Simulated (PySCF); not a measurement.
Gas-phase reaction: Si2N + 4 SiF3 ⇌ N + 6 SiF2

Computed with PySCF and rigid-rotor harmonic-oscillator thermochemistry at 1 bar. The comparison is the NASA 1993 polynomial table, which mixes measured and estimated data. After a fit of one offset per element over all species, the range-separated, M06-2X, PBE0/def2-QZVP and CCSD(T)/def2-TZVPP enthalpies, where run, lie to one side of the table for Si2N (-17 kJ/mol), SiF3 (+99 kJ/mol), SiF2 (-43 kJ/mol): a fault of the table's entry, another state or a shared error of the levels is possible; this was not checked at source. † marks an energy on the PBE0/def2-TZVP geometry and frequencies; other levels use their own. Open shells (unrestricted): Si2N (multiplicity 2), SiF3 (multiplicity 2), N (multiplicity 4); the rest are closed-shell singlets. Spin-orbit splitting is ignored; it lowers the true energy and changes the entropy of Si2N. For this reaction the table lies outside the span of B3LYP, M06-2X, PBE0, r2SCAN, ωB97M-V, ωB97X-V in their largest bases here; which side is off was not settled. The table's entry may be an old estimate for Si2N, SiF3, SiF2 (not checked at source).

PBE/def2-SVP gives ΔH°(298 K) = 314.8 kJ.

Problem. What does ωB97X-V/def2-TZVP† give, and where does the table lie?

Solution. ωB97X-V/def2-TZVP†: 271.5 kJ. Table: 889.4 kJ.
